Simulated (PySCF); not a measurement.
Gas-phase reaction: CH2FCF3 + C2F6 ⇌ 2 C2HF5

Computed with PySCF (xtb for GFN2) and rigid-rotor harmonic-oscillator thermochemistry at 1 bar. † marks an energy on the PBE0/def2-TZVP geometry and frequencies; other levels use their own. All species are closed-shell singlets. The harmonic model lacks anharmonicity and excited electronic states, which grow with temperature; levels with a mode under 35 cm⁻¹ are left out. Internal rotation in CH2FCF3, C2F6, C2HF5 is treated as a harmonic vibration of one conformer, which makes the entropy rough.

ΔH° and ΔS° at 298 K: GFN2-xTB 19 kJ, 18 J/K; HF/def2-TZVP† 25 kJ, 19 J/K; PBE/def2-SVP 31 kJ, 19 J/K; PBE/def2-TZVP† 24 kJ, 19 J/K; PBE0/def2-SVP† 31 kJ, 19 J/K.

### Question
With the heat capacities included, give log10 K (1 bar) at 800, 1000, 1200, 1400, 2000 K from GFN2-xTB, HF/def2-TZVP†, PBE/def2-SVP, PBE/def2-TZVP†, PBE0/def2-SVP†.

### Answer
```
T (K)  GFN2-xTB  HF/def2-TZVP†  PBE/def2-SVP  PBE/def2-TZVP†  PBE0/def2-SVP†
-----  --------  -------------  ------------  --------------  --------------
800        -0.3           -0.7          -1.0            -0.6            -1.1
1000       -0.1           -0.4          -0.7            -0.3            -0.7
1200        0.1           -0.2          -0.4            -0.1            -0.4
1400        0.2            0.0          -0.2             0.0            -0.3
2000        0.4            0.2           0.1             0.3             0.1
```
